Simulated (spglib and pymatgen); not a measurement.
Space group Pnna (No. 52); a = 5.553 Å, b = 11.866 Å, c = 4.970 Å, α = 90.00°, β = 90.00°, γ = 90.00°

| atom | site | symmetry | x | y | z |
|---|---|---|---|---|---|
| Ta | 4d | 2.. | 0.6232 | 0.2500 | 0.2500 |
| Sb | 4c | ..2 | 0.2500 | 0.0000 | 0.1974 |
| O | 8e | 1 | 0.5793 | 0.0947 | 0.0822 |
| O | 8e | 1 | 0.3494 | 0.3018 | 0.0077 |

Task: List the spots of the zero-order Laue zone for the beam along [1 -1 0].

Result: one of each Friedel pair, out to 0.72 1/Å (kinematic intensities, thin crystal, no double diffraction; above 0.5 % of the strongest):

```tsv
hkl	g (1/Å)	d (Å)	I (%)
111	0.283	3.535	95
1 1 -1	0.283	3.535	95
220	0.398	2.515	46
002	0.402	2.485	100
221	0.446	2.244	21
2 2 -1	0.446	2.244	21
112	0.449	2.228	11
1 1 -2	0.449	2.228	11
222	0.566	1.768	37
2 2 -2	0.566	1.768	37
331	0.629	1.589	21
3 3 -1	0.629	1.589	21
113	0.635	1.574	9.0
1 1 -3	0.635	1.574	9.0
332	0.720	1.390	5.8
3 3 -2	0.720	1.390	5.8
```

Structure: Materials Project mp-1205391, relaxed with DFT. Analysis: spglib and pymatgen, 0.01 Å.
